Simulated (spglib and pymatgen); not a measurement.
```
CELL_PARAMETERS angstrom
     -1.95878     2.01598     6.86773
      1.95878    -2.01598     6.86773
      1.95878     2.01598    -6.86773
ATOMIC_POSITIONS crystal
  Er 0.75374 0.25374 0.50000
  Er 0.99759 0.99759 0.00000
  Si 0.58806 0.58806 0.00000
  Si 0.32665 0.82665 0.50000
  Si 0.42046 0.42046 0.00000
  Cu 0.16350 0.66350 0.50000
```

### Question
Give the reciprocal lattice vectors (with 2π) and the volume of the Brillouin zone.

### Answer
rows in 1/Å:
```
0.0000  1.5583  0.4574
1.6038  0.0000  0.4574
1.6038  1.5583  0.0000
```

Zone volume 2.287 Å⁻³.

### Question
Reduce the Γ-centred 15×15×15 Monkhorst–Pack mesh by symmetry and time reversal: how many points are left?

### Answer
512 of 3375.

### Question
Which high-symmetry points and path would a band plot use?

### Answer
One answer among several that fit: the path of Hinuma et al. (seekpath, lattice type oI1): Γ–X, X–F_2, Σ_0–Γ, Γ–Y_0, U_0–X, Γ–R, R–W, W–S, S–Γ, Γ–T, T–W.

```
point       k1       k2       k3
-----  -------  -------  -------
Γ       0.0000   0.0000   0.0000
X       0.5000   0.5000  -0.5000
F_2     0.2703   0.7297  -0.2703
Σ_0    -0.2703   0.2703   0.2703
Y_0     0.2715  -0.2715   0.2715
U_0     0.7285   0.2715  -0.2715
R       0.0000   0.5000   0.0000
W       0.2500   0.2500   0.2500
S       0.5000   0.0000   0.0000
T       0.0000   0.0000   0.5000
```

Structure: Materials Project mp-1225070, relaxed with DFT. Worked out with spglib and pymatgen to 0.01 Å.
